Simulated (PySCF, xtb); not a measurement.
Cl5HSi2, SMILES Cl[Si](Cl)([SiH](Cl)Cl)Cl. Other conformers were not sampled.

Harmonic wavenumbers (cm⁻¹) from GFN2-xTB (xtb) at its own minimum, in rising order: 10, 56, 66, 106, 107, 139, 158, 170, 204, 324, 450, 485, 488, 524, 543, 616, 650, 2231.

Problem. What does ωB97X-D3(BJ)/def2-SVP in PySCF give at its own minimum? (Estimate from the structure and the level; the computed values follow.)

Solution. 21, 52, 66, 124, 133, 175, 198, 202, 246, 391, 523, 611, 613, 633, 640, 781, 811, 2311. Paired by order, the mean absolute difference is 67 cm⁻¹ and the zero-point energies are 10.5 and 12.2 kcal/mol.
